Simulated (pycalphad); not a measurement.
CALPHAD calculation (pycalphad, COST 507 light-alloy database (1999)), 1 atm. The database dates from 1999; later assessments differ in places, in temperatures and in the compounds included. Amounts are mole fractions of atoms.

Alloy Al-11.4Cu (at.%). At 850 K the liquid holds 13.5 and the fcc solid 1.6 at.% Cu; the final invariant liquid holds 17.5 at.%.

Task: Use the Scheil equation x_L = x₀ f_L^(k−1) with a constant partition coefficient to estimate the liquid left at the invariant point, and compare with a stepwise Scheil-Gulliver run on the full database.

Result: k = 0.12, so f_L = (17.5/11.4)^(1/(k − 1)) ≈ 0.62. The stepwise run (steps of 2 K), in which k changes along the path, leaves 0.61 at 821 K.
